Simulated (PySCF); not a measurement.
Homolysis of single bonds, series Al Cl-H. Gas-phase values, no solvent. Strings in code marks are SMILES.

These are PySCF 2.14.0 with PBE-D3(BJ)/def2-TZVP // TPSSh-D3(BJ)/def2-TZVP values and carry that method's errors. 

```csv
species,dipole moment (D)
whole molecule (`[Cl][Al]([Cl])[Cl]`),0.00
radical fragment (`[Al]([Cl])[Cl]`),1.36
radical fragment (`[AlH][Cl]`),1.40
radical fragment (`[AlH2]`),0.39
```
